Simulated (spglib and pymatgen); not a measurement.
**Gd$_{2}$BiO$_{2}$: a form to analyse**

```
CELL_PARAMETERS angstrom
     -1.95599     1.95599     6.81515
      1.95599    -1.95599     6.81515
      1.95599     1.95599    -6.81515
ATOMIC_POSITIONS crystal
  Gd 0.66637 0.66637 0.00000
  Gd 0.33363 0.33363 0.00000
  Bi 0.00000 0.00000 0.00000
  O  0.75000 0.25000 0.50000
  O  0.25000 0.75000 0.50000
```

Give it as an XYZ file.


```xyz
5
Lattice="-1.9560 1.9560 6.8152 1.9560 -1.9560 6.8152 1.9560 1.9560 -6.8152" Properties=species:S:1:pos:R:3 pbc="T T T"
Gd     0.0000     0.0000     9.0828
Gd     0.0000     0.0000     4.5475
Bi     0.0000     0.0000     0.0000
O      0.0000     1.9560     3.4076
O      1.9560     0.0000     3.4076
```

Structure: Materials Project mp-1070662, relaxed with DFT. Analysis: spglib and pymatgen, 0.01 Å.
